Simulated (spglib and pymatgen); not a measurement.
BaSr(FeO2)4 in P-31m

```cif
data_BaFe4O8Sr
_chemical_formula_sum 'Ba1 Sr1 Fe4 O8'
_space_group_name_H-M_alt 'P-31m'
_space_group_IT_number 162
_space_group_name_Hall '-P 3 2'
_cell_length_a 5.56408
_cell_length_b 5.56408
_cell_length_c 8.20573
_cell_angle_alpha 90.000
_cell_angle_beta 90.000
_cell_angle_gamma 120.000
loop_
_atom_site_label
_atom_site_type_symbol
_atom_site_symmetry_multiplicity
_atom_site_Wyckoff_symbol
_atom_site_fract_x
_atom_site_fract_y
_atom_site_fract_z
_atom_site_occupancy
Ba1 Ba 1 a 0.00000 0.00000 0.00000 1
Sr1 Sr 1 b 0.00000 0.00000 0.50000 1
Fe1 Fe 4 h 0.33333 0.66667 0.22943 1
O1 O 6 k 0.33783 0.33783 0.70773 1
O2 O 2 c 0.33333 0.66667 0.00000 1
```

### Question
Decompose the zone-centre vibrations into irreducible representations and say which are IR or Raman active.

### Answer
Point group -3m, 14 atoms in the primitive cell, 42 modes. Γ = 3A1g + 3A2g + 6Eg + 2A1u + 6A2u + 8Eu. Acoustic: A2u + Eu. IR active: 5A2u + 7Eu. Raman active: 3A1g + 6Eg. Silent: 3A2g + 2A1u. (Labels as in phonopy's character tables, standard setting.)

Structure: Materials Project mp-22427, relaxed with DFT. By spglib and pymatgen, symprec 0.01 Å.
